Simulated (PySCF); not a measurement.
Gas-phase reaction: 2 ZrOCl2 + 4 ClO → 2 ZrCl4 + 3 O2

Computed with PySCF and rigid-rotor harmonic-oscillator thermochemistry at 1 bar. † marks an energy on the PBE0/def2-TZVP geometry and frequencies; other levels use their own. Open shells (unrestricted): ClO (multiplicity 2), O2 (multiplicity 3); the rest are closed-shell singlets. Spin-orbit splitting is ignored; it lowers the true energy and changes the entropy of ClO. B3LYP is the form with VWN-RPA correlation. Zr: scalar-relativistic def2 core potential, no spin-orbit coupling. ZrOCl2: computed as isolated molecules; such fragments, hydroxides, amides, oligomers or adducts are transient or little studied in the gas.

| level | ΔH°(298 K), kJ |
|---|---|
| B3LYP/def2-TZVP† | ? |
| BLYP/def2-TZVP† | -863 |
| M06-2X/def2-TZVP† | ? |
| PBE/def2-SVP | ? |
| PBE0/def2-QZVP† | ? |
| PBE0/def2-SVP† | -1134 |
| PBE0/def2-TZVP | -964 |
| LDA/def2-TZVP† | -949 |
| ωB97X-V/def2-TZVP† | -980 |

Question: Some entries are withheld; supply them.

Answer: 
- B3LYP/def2-TZVP†, ΔH°(298 K), kJ: -920
- M06-2X/def2-TZVP†, ΔH°(298 K), kJ: -990
- PBE/def2-SVP, ΔH°(298 K), kJ: -1074
- PBE0/def2-QZVP†, ΔH°(298 K), kJ: -941
